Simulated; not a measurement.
Input (CCSD(T)/aug-cc-pVDZ):

Input for the program:
```yaml
crystal:
  periodic: [false, false, false]
  atoms:
    - {symbol: C, position_ang: [0.41466782, 0.50158874, 0.00509006]}
    - {symbol: C, position_ang: [0.07856360, -0.84556659, -0.00881808]}
    - {symbol: O, position_ang: [0.64057280, 1.63119465, 0.01676927]}
    - {symbol: O, position_ang: [-1.12649914, -1.18078062, -0.01193652]}
    - {symbol: H, position_ang: [0.92802219, -1.53944518, -0.01629389]}
basis:
  gaussian:
    orbitals: aug-cc-pVDZ
magnetization: {spin_polarized: true, initial_magnetization: 1}
correlation: {method: ccsd_t, electrons: outside_noble_gas}
output: {forces: true}
```

End of the output:

```
cycle  10  -17.24554076 eV  change    1.6e-5 eV  update   1.8e-5
cycle  11  -17.24554306 eV  change   -2.3e-6 eV  update   7.8e-6
cycle  12  -17.24554267 eV  change    3.9e-7 eV  update   3.4e-6
cycle  13  -17.24554289 eV  change   -2.2e-7 eV  update   1.5e-6
cycle  14  -17.24554311 eV  change   -2.2e-7 eV  update   6.6e-7
coupled cluster: 0.93 GiB planned
perturbative correction -0.71655080 eV, -0.0263327561 hartree
the calculation of the forces begins
Total energy: -6167.96812795 eV, -226.6686479032 hartree
Atom 0 at     0.414668     0.501589     0.005090 Å, force    -0.083870    -0.874853    -0.009073 eV/Å
Atom 1 at     0.078564    -0.845567    -0.008818 Å, force     0.539408    -0.549438    -0.005879 eV/Å
Atom 2 at     0.640573     1.631195     0.016769 Å, force     0.396951     1.992520     0.020602 eV/Å
Atom 3 at    -1.126499    -1.180781    -0.011937 Å, force    -1.134103    -0.346475    -0.003257 eV/Å
Atom 4 at     0.928022    -1.539445    -0.016294 Å, force     0.281614    -0.221755    -0.002392 eV/Å
Dipole moment:     0.537515     0.122306     0.001108 e Å
```

It need not be the lowest isomer of its formula.
